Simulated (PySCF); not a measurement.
Gas-phase reaction: MgH₂ + 2 F → MgF₂ + 2 H

Computed with PySCF and rigid-rotor harmonic-oscillator thermochemistry at 1 bar. S°(298 K) at PBE0/def2-TZVP differs from the NASA 1993 table for MgF₂ (-10 J/mol/K); whether the harmonic model or the table's entry is off was not settled. † marks an energy on the PBE0/def2-TZVP geometry and frequencies; other levels use their own. CCSD(T) freezes the core. 6-31G* has spherical d functions here. Open shells (unrestricted): F (multiplicity 2, electronic degeneracy 6), H (multiplicity 2); the rest are closed-shell singlets. Spin-orbit splitting is ignored; it lowers the true energy and changes the entropy of F. For Mg the outer core is correlated in a valence basis, which is rough. MgH₂: computed as isolated molecules; such fragments, hydroxides, amides, oligomers or adducts are transient or little studied in the gas. CCSD(T) isn't extrapolated to the basis-set limit; its ΔH°(298 K) is -563.0 kJ in def2-SVP and -564.2 kJ in def2-TZVPP. The harmonic model lacks anharmonicity and excited electronic states, which grow with temperature; levels with a mode under 35 cm⁻¹ are left out.

ΔH° and ΔS° at 298 K: CCSD(T)/def2-SVP† -563 kJ, -39 J/K; CCSD(T)/def2-TZVPP† -564 kJ, -39 J/K; HF/6-31G* -417 kJ, -39 J/K; PBE0/def2-QZVP† -588 kJ, -39 J/K; PBE0/def2-SVP† -587 kJ, -39 J/K; r2SCAN/def2-TZVP† -591 kJ, -39 J/K.

### Question
With the heat capacities included, give log10 K (1 bar) at 500, 600, 800, 1000, 1600 K from CCSD(T)/def2-SVP†, CCSD(T)/def2-TZVPP†, HF/6-31G*, PBE0/def2-QZVP†, PBE0/def2-SVP†, r2SCAN/def2-TZVP†.

### Answer
```
T (K)  CCSD(T)/def2-SVP†  CCSD(T)/def2-TZVPP†  HF/6-31G*  PBE0/def2-QZVP†  PBE0/def2-SVP†  r2SCAN/def2-TZVP†
-----  -----------------  -------------------  ---------  ---------------  --------------  -----------------
500                 56.8                 57.0       41.6             59.4            59.4               59.8
600                 47.1                 47.2       34.4             49.2            49.2               49.6
800                 34.9                 35.0       25.4             36.5            36.5               36.8
1000                27.6                 27.7       20.0             28.9            28.9               29.1
1600                16.7                 16.8       12.0             17.6            17.5               17.7
```
